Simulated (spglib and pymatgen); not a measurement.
**SrHBrO: a form to analyse**

```yaml
crystal:
  lattice:
    - [5.54108, -2.16929, 0.00000]
    - [5.54108, 2.16929, 0.00000]
    - [-2.14818, 0.00000, 7.11983]
  atoms:
    - { symbol: Sr, position: [0.69834, 0.69834, 0.27620] }
    - { symbol: Sr, position: [0.30166, 0.30166, 0.72380] }
    - { symbol: H, position: [0.94395, 0.94395, 0.61897] }
    - { symbol: H, position: [0.05605, 0.05605, 0.38103] }
    - { symbol: Br, position: [0.61190, 0.61190, 0.82658] }
    - { symbol: Br, position: [0.38810, 0.38810, 0.17342] }
    - { symbol: O, position: [0.85300, 0.85300, 0.59598] }
    - { symbol: O, position: [0.14700, 0.14700, 0.40402] }
```

Problem. Give it as an XYZ file.

Solution. 
```xyz
8
Lattice="5.5411 -2.1693 0.0000 5.5411 2.1693 0.0000 -2.1482 0.0000 7.1198" Properties=species:S:1:pos:R:3 pbc="T T T"
Sr     7.1458     0.0000     1.9665
Sr     1.7882     0.0000     5.1533
H      9.1313     0.0000     4.4070
H     -0.1974     0.0000     2.7129
Br     5.0055     0.0000     5.8851
Br     3.9284     0.0000     1.2347
O      8.1728     0.0000     4.2433
O      0.7612     0.0000     2.8766
```

Coordinates from mp-1080045 of the Materials Project (computed, not measured). Worked out with spglib and pymatgen to 0.01 Å.
